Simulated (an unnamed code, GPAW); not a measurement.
**1T-TiSTe monolayer in an electric field**

Aim: the dipole that a field along the normal induces in 1T-TiSTe monolayer.

Method: unnamed-code plane waves; layer without images along its normal, relaxation of atoms and in-plane cell, in the first sound run; inputs show where later runs differ, in GPAW 26.7.0 and the unnamed code.

Report form: the programs' logs are mostly left out.

### Step 1. The structure

The cell holds 3 atoms: 1 Te, 1 Ti and 1 S. Cell: a = 3.580 Å, b = 3.580 Å, c = 17.372 Å, α = 90.0°, β = 90.0°, γ = 120.0°. Vacuum lies along c.

### Step 2. Relaxing the atoms

Forces are removed first; all later runs use this geometry.

Input file input.yaml:

```yaml
crystal:
  lattice:
    - [3.58, 0.0, 0.0]
    - [-1.79, 3.1003709455, 0.0]
    - [0.0, 0.0, 17.3717493305]
  atoms:
    - { symbol: Te, position: [0.6666666667, 0.3333333333, 0.4029530859] }
    - { symbol: Ti, position: [0.0, 0.0, 0.5150708897] }
    - { symbol: S, position: [0.3333333333, 0.6666666667, 0.5970469141] }
  periodic: [true, true, false]
kpoints:
  mp_grid: { grid: [9, 9, 1] }
hamiltonian:
  xc: pbe
scf:
  occupations: { method: fermi_dirac, width: 0.05 }
relax:
  f_tol: 0.01
  max_steps: 90
  cell: {}
```

Started as:

```sh
> dft run input.yaml --threads 4 --pin off --max-ram 8192MiB --backend cpu --events-out ev --progress --plain --runs-dir out
```

It took 11 s on 4 threads of Intel Xeon Platinum 8488C (Sapphire Rapids), shared host; peak memory 0.69 GiB.

The steps of the relaxation:

| step | energy less that of the first step (eV) | largest force component (eV/Å) | volume (Å³) |
| --- | --- | --- | --- |
| 1 | 0.0000 | 1.5145 | 339.01 |
| 2 | -0.1399 | 0.6996 | 341.51 |
| 3 | -0.1671 | 0.0675 | 340.47 |
| 4 | -0.1676 | 0.0166 | 341.42 |
| 5 | -0.1676 | 0.0021 | 342.24 |
| 6* | -0.1677 | 0.0020 | 342.24 |

Relaxation steps marked * repeat the geometry before them on a plane-wave basis chosen anew for their cell, so energy and pressure can jump there.

Forces are held to the 6 operations that the run works with; a distortion that breaks them can't arise in this run.

| cell as run | before | after | change |
| --- | --- | --- | --- |
| a (Å) | 3.580 | 3.597 | +0.5 % |
| b (Å) | 3.580 | 3.597 | +0.5 % |

The atoms that moved most (Å, along periodic axes as changes of fractional coordinates times the final cell, across vacuum about the mean position):

| atom | dx | dy | dz | length |
| --- | --- | --- | --- | --- |
| S3 | 0.000 | 0.000 | -0.159 | 0.159 |
| Te1 | 0.000 | 0.000 | 0.105 | 0.105 |
| Ti2 | 0.000 | 0.000 | 0.054 | 0.054 |

The relaxed structure:

```xyz
3
Lattice="3.5970 0.0000 0.0000 -1.7985 3.1151 0.0000 0.0000 0.0000 30.5435" Properties=species:S:1:pos:R:3
Te    1.7985    1.0384    7.1049
Ti    0.0000    0.0000    9.0015
S     0.0000    2.0767   10.2130
```

This step gave:

```
free energy         : -10384.7722 eV
smearing term TS    : 0.009822 eV
symmetry operations : 6
```

The relaxation lowered the energy of the cell by 0.168 eV.

### Step 3. The slab's potential

With the geometry fixed, the planar mean of the potential gives the vacuum level on each side.

This step: GPAW, PAW setups; slab in vacuum (GPAW 26.7.0).

The cell differs from the one that the last finished run ended in (c 30.543 → 17.108 Å).

Input file run.py:

```python
import json
import numpy as np
from ase import Atoms
from gpaw import GPAW, PW

slab = Atoms(
    ['Te', 'Ti', 'S'],
    positions=[
        [1.79850, 1.03836, 7.00000],
        [-0.00000, 0.00000, 8.89661],
        [-0.00000, 2.07673, 10.10814]],
    cell=[[3.597, -0.0, 0.0], [-1.7985, 3.11509, -0.0], [0.0, -0.0, 17.1081]],
    pbc=[True, True, False])

slab.calc = GPAW(mode=PW(400), xc='PBE', kpts={'size': (9, 9, 1), 'gamma': True},
                 occupations={'name': 'fermi-dirac', 'width': 0.05}, nbands='140%',
                 convergence={'density': 1e-05}, maxiter=200,
                 poissonsolver={'dipolelayer': 'xy'},
                 symmetry={'tolerance': 1e-3}, txt='slab.txt')
result = {}
energy = slab.get_potential_energy()
fermi = slab.calc.get_fermi_level()
v = slab.calc.get_electrostatic_potential().mean((0, 1)) - fermi
n = slab.calc.get_pseudo_density().mean((0, 1))
L = slab.cell[2, 2]
z = np.arange(len(v)) * L / len(v)
low, high = slab.positions[:, 2].min(), slab.positions[:, 2].max()
below, above = np.interp([low - 4.8, high + 4.8], z, v)
slopes = [np.interp(x, z, np.gradient(v, z)) for x in (low - 4.8, high + 4.8)]
eps = np.array([[slab.calc.get_eigenvalues(k, s) for k in range(len(slab.calc.get_ibz_k_points()))]
                for s in range(slab.calc.get_number_of_spins())]) - fermi
top, bottom = eps[eps < 0].max(), eps[eps > 0].min()
dipole = slab.get_dipole_moment()[2]
print(f'energy {energy:.4f} eV, Fermi level {fermi:.4f} eV, dipole {dipole:.5f} e A')
print(f'potential 4.8 A off the faces, from the Fermi level: lower {below:.4f} eV, upper {above:.4f} eV')
print(f'slope of the potential there: lower {slopes[0]:.5f}, upper {slopes[1]:.5f} eV/A')
print(f'nearest levels on the mesh: {top:.4f} and {bottom:.4f} eV')
print('magnetic moment', round(slab.get_magnetic_moment(), 3))
result.update(energy=energy, fermi=fermi, dipole=dipole, below=below, above=above, slopes=slopes, edges=[top, bottom],
              z=z.tolist(), v=v.tolist(), n=n.tolist(), positions=slab.positions.tolist(),
              forces=slab.get_forces(apply_constraint=False).tolist(), moments=slab.get_magnetic_moments().tolist())
json.dump(result, open('result.json', 'w'))
```

Started as:

```sh
> OMP_NUM_THREADS=1 OPENBLAS_NUM_THREADS=1 python run.py
```

Numbers from this step:

| Item | Value |
| --- | --- |
| dipole along the normal | -0.02427 e·Å |
| levels nearest the Fermi level on the mesh | -0.1245, 0.04589 eV from the Fermi level |
| upper work function | 5.092 eV |
| lower work function | 4.704 eV |

Electrostatic potential energy of an electron (without an applied field's), less the Fermi level, planar mean against z:

z (Å), electrostatic potential energy of an electron (without an applied field's), less the Fermi level, planar mean (eV) and a bar from the least value:
```
        0        4.9 ##############################
        1        4.7 ##############################
        2        4.7 ##############################
        3        4.7 ##############################
        4        4.7 ##############################
        5        4.5 #############################
        6        0.9 #########################
        7      -19.7 
        8       -2.8 ####################
        9      -12.9 ########
       10      -14.5 ######
       11        2.6 ###########################
       12        5.0 ##############################
       13        5.1 ##############################
       14        5.1 ##############################
       15        5.1 ##############################
       16        5.1 ##############################
       17        5.0 ##############################
```

Table of pseudo valence density, planar mean by z:

z (Å), pseudo valence density, planar mean (e/Å³) and a bar from the least value:
```
     0.00       0.00 
     0.64       0.00 
     1.07       0.00 
     1.71       0.00 
     2.35       0.00 
     2.99       0.00 
     3.42       0.00 
     4.06       0.00 
     4.70       0.00 
     5.35       0.03 #
     5.77       0.08 ##
     6.42       0.28 ########
     7.06       0.11 ###
     7.48       0.33 ##########
     8.13       0.28 ########
     8.77       1.03 ##############################
     9.41       0.60 #################
     9.84       0.43 ############
    10.48       0.34 ##########
    11.12       0.09 ###
    11.55       0.02 #
    12.19       0.00 
    12.83       0.00 
    13.47       0.00 
    13.90       0.00 
    14.54       0.00 
    15.18       0.00 
    15.82       0.00 
    16.25       0.00 
    16.89       0.00
```

The potential is flat to 2.1e-4 eV/Å where it is read, so the vacuum is wide enough. The geometry is the other program's minimum; here the largest force on a free atom is 0.042 eV/Å.

### Step 4. Field on

A uniform field along the normal polarises the slab; the atoms stay fixed, so this is the electronic response alone.

run.py, as its differences from that of step 3:

```diff
@@ -4,2 +4,3 @@
 from gpaw import GPAW, PW
+from gpaw.external import ConstantElectricField
 
@@ -18,2 +19,3 @@
                  poissonsolver={'dipolelayer': 'xy'},
+                 external=ConstantElectricField(-0.2, [0, 0, 1]),
                  symmetry={'tolerance': 1e-3}, txt='slab.txt')
```

This step gave:

```yaml
dipole_along_the_normal: -0.09048 e·Å
levels_nearest_the_fermi_level_on_the_mesh: -0.1171, 0.04322 eV from the Fermi level
potential_below_the_slab_the_applied_field_s_own_ramp_left_out: 4.138 eV from the Fermi level
potential_above_the_slab_the_applied_field_s_own_ramp_left_out: 5.599 eV from the Fermi level
```

Electrostatic potential energy of an electron (without an applied field's), less the Fermi level, planar mean against z:

| z (Å) | electrostatic potential energy of an electron (without an applied field's), less the Fermi level, planar mean (eV) |
| --- | --- |
| 0 | 4.87 |
| 1 | 4.14 |
| 2 | 4.14 |
| 3 | 4.14 |
| 4 | 4.13 |
| 5 | 3.92 |
| 6 | 0.418 |
| 7 | -20.0 |
| 8 | -2.88 |
| 9 | -12.8 |
| 10 | -14.2 |
| 11 | 3.05 |
| 12 | 5.49 |
| 13 | 5.59 |
| 14 | 5.60 |
| 15 | 5.60 |
| 16 | 5.60 |
| 17 | 5.10 |

Force by atom:

| atom | x (eV/Å) | y (eV/Å) | z (eV/Å) | size |
| --- | --- | --- | --- | --- |
| Te1 | 0.0000 | 0.0000 | -0.0109 | 0.0109 |
| Ti2 | 0.0000 | 0.0000 | -0.0608 | 0.0608 |
| S3 | 0.0000 | 0.0000 | 0.0711 | 0.0711 |

The dipole is now -0.0905 e Å, against -0.024 in the run without a field.

### Step 5. In a field

run.py, as its differences from that of step 4:

```diff
@@ -19,3 +19,3 @@
                  poissonsolver={'dipolelayer': 'xy'},
-                 external=ConstantElectricField(-0.2, [0, 0, 1]),
+                 external=ConstantElectricField(-0.1, [0, 0, 1]),
                  symmetry={'tolerance': 1e-3}, txt='slab.txt')
```

Numbers from this step:

```yaml
dipole_along_the_normal: -0.05726 e·Å
levels_nearest_the_fermi_level_on_the_mesh: -0.1208, 0.04456 eV from the Fermi level
potential_below_the_slab_the_applied_field_s_own_ramp_left_out: 4.420 eV from the Fermi level
potential_above_the_slab_the_applied_field_s_own_ramp_left_out: 5.345 eV from the Fermi level
```

Table of electrostatic potential energy of an electron (without an applied field's), less the Fermi level, planar mean by z:

z (Å), electrostatic potential energy of an electron (without an applied field's), less the Fermi level, planar mean (eV) and a bar from the least value:
```
        0        4.9 #############################
        1        4.4 #############################
        2        4.4 #############################
        3        4.4 #############################
        4        4.4 #############################
        5        4.2 #############################
        6        0.7 ########################
        7      -19.9 
        8       -2.8 ####################
        9      -12.8 ########
       10      -14.3 #######
       11        2.8 ###########################
       12        5.2 ##############################
       13        5.3 ##############################
       14        5.3 ##############################
       15        5.3 ##############################
       16        5.3 ##############################
       17        5.0 ##############################
```

Force by atom:

| atom | x (eV/Å) | y (eV/Å) | z (eV/Å) | size |
| --- | --- | --- | --- | --- |
| Te1 | 0.0000 | 0.0000 | -0.0082 | 0.0082 |
| Ti2 | 0.0000 | 0.0000 | -0.0488 | 0.0488 |
| S3 | 0.0000 | 0.0000 | 0.0564 | 0.0564 |

The dipole is now -0.0573 e Å, against -0.024 in the run without a field.

### Step 6. In a field

run.py, as its differences from that of step 5:

```diff
@@ -19,3 +19,3 @@
                  poissonsolver={'dipolelayer': 'xy'},
-                 external=ConstantElectricField(-0.1, [0, 0, 1]),
+                 external=ConstantElectricField(-0.05, [0, 0, 1]),
                  symmetry={'tolerance': 1e-3}, txt='slab.txt')
```

### Step 7. In a field

run.py, as its differences from that of step 6:

```diff
@@ -19,3 +19,3 @@
                  poissonsolver={'dipolelayer': 'xy'},
-                 external=ConstantElectricField(-0.05, [0, 0, 1]),
+                 external=ConstantElectricField(0.05, [0, 0, 1]),
                  symmetry={'tolerance': 1e-3}, txt='slab.txt')
```

The electrostatic potential energy of an electron (without an applied field's), less the Fermi level, planar mean by z:

z (Å), electrostatic potential energy of an electron (without an applied field's), less the Fermi level, planar mean (eV) and a bar from the least value:
```
        0        4.9 ##############################
        1        4.8 ##############################
        2        4.8 ##############################
        3        4.8 ##############################
        4        4.8 ##############################
        5        4.6 ##############################
        6        1.0 #########################
        7      -19.6 
        8       -2.8 #####################
        9      -12.9 ########
       10      -14.6 ######
       11        2.5 ###########################
       12        4.9 ##############################
       13        5.0 ##############################
       14        5.0 ##############################
       15        5.0 ##############################
       16        5.0 ##############################
       17        4.9 ##############################
```

### Step 8. Field on

run.py, as its differences from that of step 7:

```diff
@@ -19,3 +19,3 @@
                  poissonsolver={'dipolelayer': 'xy'},
-                 external=ConstantElectricField(0.05, [0, 0, 1]),
+                 external=ConstantElectricField(0.1, [0, 0, 1]),
                  symmetry={'tolerance': 1e-3}, txt='slab.txt')
```

The dipole is now 0.00926 e Å, against -0.024 in the run without a field.

### Step 9. In a field

run.py, as its differences from that of step 8:

```diff
@@ -19,3 +19,3 @@
                  poissonsolver={'dipolelayer': 'xy'},
-                 external=ConstantElectricField(0.1, [0, 0, 1]),
+                 external=ConstantElectricField(0.2, [0, 0, 1]),
                  symmetry={'tolerance': 1e-3}, txt='slab.txt')
```

Electrostatic potential energy of an electron (without an applied field's), less the Fermi level, planar mean against z:

| z (Å) | electrostatic potential energy of an electron (without an applied field's), less the Fermi level, planar mean (eV) |
| --- | --- |
| 0.0 | 4.93 |
| 0.5 | 5.28 |
| 1.0 | 5.28 |
| 1.5 | 5.28 |
| 2.0 | 5.28 |
| 2.5 | 5.28 |
| 3.0 | 5.28 |
| 3.5 | 5.27 |
| 4.0 | 5.26 |
| 4.5 | 5.21 |
| 5.0 | 5.03 |
| 5.5 | 4.27 |
| 6.0 | 1.36 |
| 6.5 | -8.28 |
| 7.0 | -19.4 |
| 7.5 | -9.25 |
| 8.0 | -2.68 |
| 8.5 | -7.90 |
| 9.0 | -13.0 |
| 9.5 | -8.19 |
| 10.0 | -14.8 |
| 10.5 | -6.04 |
| 11.0 | 2.16 |
| 11.5 | 4.10 |
| 12.0 | 4.49 |
| 12.5 | 4.57 |
| 13.0 | 4.59 |
| 13.5 | 4.59 |
| 14.0 | 4.59 |
| 14.5 | 4.59 |
| 15.0 | 4.59 |
| 15.5 | 4.59 |
| 16.0 | 4.59 |
| 16.5 | 4.59 |
| 17.0 | 4.82 |

The dipole is now 0.0426 e Å, against -0.024 in the run without a field.

### Step 10. Field on

run.py, as its differences from that of step 9:

```diff
@@ -19,3 +19,3 @@
                  poissonsolver={'dipolelayer': 'xy'},
-                 external=ConstantElectricField(0.2, [0, 0, 1]),
+                 external=ConstantElectricField(0.3, [0, 0, 1]),
                  symmetry={'tolerance': 1e-3}, txt='slab.txt')
```

Table of electrostatic potential energy of an electron (without an applied field's), less the Fermi level, planar mean by z:

| z (Å) | electrostatic potential energy of an electron (without an applied field's), less the Fermi level, planar mean (eV) |
| --- | --- |
| 0.0 | 4.95 |
| 0.5 | 5.57 |
| 1.0 | 5.57 |
| 1.5 | 5.57 |
| 2.0 | 5.57 |
| 2.5 | 5.57 |
| 3.0 | 5.56 |
| 3.5 | 5.56 |
| 4.0 | 5.55 |
| 4.5 | 5.50 |
| 5.0 | 5.30 |
| 5.5 | 4.53 |
| 6.0 | 1.59 |
| 6.5 | -8.09 |
| 7.0 | -19.3 |
| 7.5 | -9.15 |
| 8.0 | -2.63 |
| 8.5 | -7.90 |
| 9.0 | -13.0 |
| 9.5 | -8.28 |
| 10.0 | -14.9 |
| 10.5 | -6.22 |
| 11.0 | 1.94 |
| 11.5 | 3.86 |
| 12.0 | 4.25 |
| 12.5 | 4.32 |
| 13.0 | 4.34 |
| 13.5 | 4.34 |
| 14.0 | 4.34 |
| 14.5 | 4.34 |
| 15.0 | 4.34 |
| 15.5 | 4.34 |
| 16.0 | 4.34 |
| 16.5 | 4.34 |
| 17.0 | 4.76 |

The dipole is now 0.0760 e Å, against -0.024 in the run without a field.

### Step 11. The series

The members are put on one axis.

This step: induced dipole against applied field (GPAW 26.7.0).

The dipole along the normal by field:

| field (V/Å) | dipole along the normal (e·Å) |
| --- | --- |
| -0.200 | -0.0905 |
| -0.100 | -0.0573 |
| -0.050 | -0.0406 |
| 0.000 | -0.0243 |
| 0.050 | -0.00738 |
| 0.100 | 0.00926 |
| 0.200 | 0.0426 |
| 0.300 | 0.0760 |

### Step 12. A changed run

One more run, with changed settings.

This step: GPAW, PAW setups; slab in vacuum (GPAW 26.7.0).

run.py, as its differences from that of step 10:

```diff
@@ -4,3 +4,2 @@
 from gpaw import GPAW, PW
-from gpaw.external import ConstantElectricField
 
@@ -16,6 +15,5 @@
 slab.calc = GPAW(mode=PW(400), xc='PBE', kpts={'size': (9, 9, 1), 'gamma': True},
-                 occupations={'name': 'fermi-dirac', 'width': 0.05}, nbands='140%',
-                 convergence={'density': 1e-05}, maxiter=200,
+                 occupations={'name': 'fermi-dirac', 'width': 2.0}, nbands='140%',
+                 convergence={'density': 1e-05}, maxiter=50,
                  poissonsolver={'dipolelayer': 'xy'},
-                 external=ConstantElectricField(0.3, [0, 0, 1]),
                  symmetry={'tolerance': 1e-3}, txt='slab.txt')
```

The run finished. A setting was moved off its sound value on purpose, so it serves as a test and not as the result.

The fault put into the input: a smearing of electronvolts (width = 2.0).

Side by side:

| quantity | this run | sound run | difference |
| --- | --- | --- | --- |
| dipole along the normal (e·Å) | -0.029716 | -0.024268 | -0.00545 |
| upper work function (eV) | 5.0595 | 5.0924 | -0.0329 |
| lower work function (eV) | 4.5818 | 4.7045 | -0.123 |

One result that differs is the dipole along the normal, -0.0297 e·Å against -0.0243 e·Å.

### Step 13. Results

```json
{
 "work function, upper and lower face": "5.092 and 4.704 eV",
 "dipole along the normal": "-0.0243 e Å",
 "induced dipole per field": "0.333 e Å per V/Å",
 "out-of-plane polarisability per area, α/(ε0 A)": "5.38 Å"
}
```

The field induces 0.333 e Å per V/Å, a polarisable thickness α/(ε0 A) of 5.38 Å beside 3.11 Å between the outermost nuclei. A perfect conductor would give the distance between its two image planes; a dielectric of thickness t gives t(1 - 1/ε). The two faces differ by 0.39 eV, the step that the slab's dipole makes (e p/(ε0 A) gives 0.39 eV), so the dipole layer is needed. The induced dipole is linear in the field over this range. The runs had no spin polarisation, so a magnetic state, which thin layers of d-metal atoms can have, wasn't tested. The layer's cell and atoms come from the relaxation; spin-orbit coupling and temperature are left out.

[Logs are printed without paths, hosts, clocks, repeated set-up lines and the standing remarks that a program may print on its own settings, such as how far it seeks lower states.]

[Hosts, paths, dates, database ids (printed as entryN), source tags and the programs' standing remarks are cut or masked in the printed files.]
